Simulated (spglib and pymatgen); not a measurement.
Simulated powder pattern, Cu Kα1, λ = 1.54056 Å (kinematic, ideal powder, no thermal factors, no anomalous dispersion; the 14 strongest lines at most, above 1 %, up to 2θ = 90°):

```
2θ (°)  I/Imax (%)
------  ----------
24.59           40
33.16           93
33.91           92
34.03           42
34.74          100
34.99           54
40.29           28
43.02           57
43.43           64
51.11           18
56.29           20
56.94           26
64.84           25
72.89           19
```

Q: Pick the candidate that matches the pattern.
(A) Tb(CoGe)6, P6/mmm (No. 191), a = b = 5.0989 Å, c = 7.8783 Å, α = β = 90.00°, γ = 120.00°
(B) Tb2CoGe2, C2/m (No. 12), a = 10.4759 Å, b = 4.1734 Å, c = 10.1906 Å, α = γ = 90.00°, β = 117.47°
(C) TbCoGe, Pnma (No. 62), a = 7.0182 Å, b = 4.3076 Å, c = 7.0526 Å, α = β = γ = 90.00°
(D) Tb3(CoGe2)2, C2/m (No. 12), a = 10.7523 Å, b = 4.1641 Å, c = 8.0645 Å, α = γ = 90.00°, β = 107.60°

A: D, Tb3(CoGe2)2, C2/m (No. 12), a = 10.7523 Å, b = 4.1641 Å, c = 8.0645 Å, α = γ = 90.00°, β = 107.60°

Other candidates: TbCoGe, DFT-relaxed, Materials Project mp-21144; Tb2CoGe2, DFT-relaxed, Materials Project mp-1205305; Tb(CoGe)6, DFT-relaxed, Materials Project mp-1104200.

The structure is the DFT-relaxed one (GGA, GGA+U or r2SCAN) of Materials Project entry mp-22643. Worked out with spglib and pymatgen to 0.01 Å.
